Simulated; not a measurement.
Input file for the program: U-CCSD(T)/6-31G on AlF, a point of a bond scan (R = 5.349 Å).

Input for the program:
```yaml
crystal:
  periodic: [false, false, false]
  atoms:
    - {symbol: Al, position_ang: [-0.00000000, -0.00000000, -0.68383978]}
    - {symbol: F, position_ang: [0.00000000, 0.00000000, 4.66530691]}
basis:
  gaussian:
    orbitals: 6-31G
correlation: {method: ccsd_t, electrons: outside_noble_gas}
scf: {omitted_lower_state_checks: [cluster_reference]}
magnetization: {spin_polarized: true, initial_magnetization: 0}
```

Question: Predict the final total energy.

Answer: -341.3304 hartree (reference determinant -341.2153, T1 diagnostic 0.010). Its determinant has ⟨S²⟩ = 1.00, a mixture of spin states.
